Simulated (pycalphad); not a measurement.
Computed with pycalphad from the COST 507 light-alloy database (1999), at 1 atm. The data set is of 1999 and partly superseded. Amounts are mole fractions of atoms.

Question: Give the equilibrium state of Mg-88.2Li (at.%) at 237 °C.

Answer: LIQUID, fraction 0.617, with 91.4 Li at.%; BCC_A2, fraction 0.383, with 83.0 Li at.%.

BCC_A2 is bcc.
